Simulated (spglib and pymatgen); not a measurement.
Space group P4/mbm (No. 127); a = b = 7.356 Å, c = 3.647 Å, α = β = γ = 90.00°

| atom | site | symmetry | x | y | z |
|---|---|---|---|---|---|
| Tb | 4h | m.2m | 0.3240 | 0.1760 | 0.5000 |
| Ni | 4g | m.2m | 0.1185 | 0.3815 | 0.0000 |
| Sn | 2a | 4/m.. | 0.0000 | 0.0000 | 0.0000 |

Question: Generate every atomic position in the conventional cell.

Answer: 10 atoms, in fractional coordinates:

```json
[
 {"atom": "Tb", "x": "0.1760", "y": "0.6760", "z": "0.5000"},
 {"atom": "Tb", "x": "0.3240", "y": "0.1760", "z": "0.5000"},
 {"atom": "Tb", "x": "0.6760", "y": "0.8240", "z": "0.5000"},
 {"atom": "Tb", "x": "0.8240", "y": "0.3240", "z": "0.5000"},
 {"atom": "Ni", "x": "0.1185", "y": "0.3815", "z": "0.0000"},
 {"atom": "Ni", "x": "0.3815", "y": "0.8815", "z": "0.0000"},
 {"atom": "Ni", "x": "0.6185", "y": "0.1185", "z": "0.0000"},
 {"atom": "Ni", "x": "0.8815", "y": "0.6185", "z": "0.0000"},
 {"atom": "Sn", "x": "0.0000", "y": "0.0000", "z": "0.0000"},
 {"atom": "Sn", "x": "0.5000", "y": "0.5000", "z": "0.0000"}
]
```

Coordinates from mp-1078771 of the Materials Project (computed, not measured). By spglib and pymatgen, symprec 0.01 Å.
